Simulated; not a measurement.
**Functionals side by side, with their cost (level): AlAs (F-43m, 2 atoms in the cell)**

```
AlAs
1.0
    0.00000     2.83790     2.83790
    2.83790     0.00000     2.83790
    2.83790     2.83790     0.00000
Al As
1 1
Cartesian
  0.00000   0.00000   0.00000
  4.25685   4.25685   4.25685
```

Program: an electronic-structure code, default PAW files made with PBE; each row names its functional.

Base settings: basis.ecutwfc = 420 eV; kpoints.mp_grid.grid = 7 7 7; hamiltonian.xc = pbe0; hamiltonian.pseudopotentials = {kind: paw} (the program's default PAW files); scf.occupations.method = fixed.

Differences are taken from PBE0, a reference of convenience: it is no measurement, and no ranking of the functionals follows.

Core times come from one kind of shared machine and are given to one figure; runs under 30 s give none.

The starting cell comes from a database of computed structures (which also holds hypothetical and non-ambient phases and stackings), without a prior relaxation at this level. Another mesh or the band path of this cell gives a smaller gap, so this value is not converged in the mesh.

| level | gap on the mesh less reference (eV) | core time / reference (rough) |
|---|---|---|
| PBEsol | -1.402 | – |
| HSE06 | -0.652 | 1 |
| PBE0 | 0.000 | 1 |

Keys are those of the program.
